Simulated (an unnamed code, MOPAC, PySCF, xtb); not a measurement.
Two conformers of CH2BNO2 (SMILES O=C=NBO), B3LYP-D3(BJ)/def2-TZVP minima.
Conformer 1 (charge 0, multiplicity 1):
| atom | x (Å) | y (Å) | z (Å) |
|---|---|---|---|
| O | 2.8703 | -0.3745 | 0.3419 |
| C | 1.7284 | -0.1500 | 0.3092 |
| N | 0.5710 | 0.1720 | 0.2664 |
| B | -0.7883 | -0.2908 | 0.3008 |
| O | -1.8111 | 0.5855 | 0.2032 |
| H | -1.0427 | -1.4459 | 0.4152 |
| H | -1.5275 | 1.5036 | 0.1131 |
Conformer 2 (charge 0, multiplicity 1):
```xyz
7

O      2.82548    -0.84304     0.09096
C      1.80199    -0.28944     0.03110
N      0.79697     0.36059    -0.03919
B     -0.62479     0.45660    -0.04928
O     -1.35436    -0.68082     0.07339
H     -1.14093     1.52399    -0.16407
H     -2.30437    -0.52787     0.05710
```

No zero-point or thermal terms.

Rows in STO-3G carry no dispersion term and start afresh at each structure. The state that PM3 reach isn't checked.

Programs: unnamed code (Gaussian basis) for Hartree–Fock, density functionals and correlated methods; MOPAC for PM3 (differences of heats of formation); PySCF for STO-3G rows; xtb for the GFN methods. Values without a source in brackets are computed.

**Question.** One of these levels gives 102.6 meV for the electronic energy of conformer 2 less that of conformer 1. Which?
A) HF/STO-3G
B) PM3
C) HF/cc-pVDZ
D) GFN1-xTB

**Answer.** D, GFN1-xTB. The others give 134.5 (PM3), 72.9 (HF/STO-3G), 50.4 (HF/cc-pVDZ)

The unnamed code is an electronic-structure program.
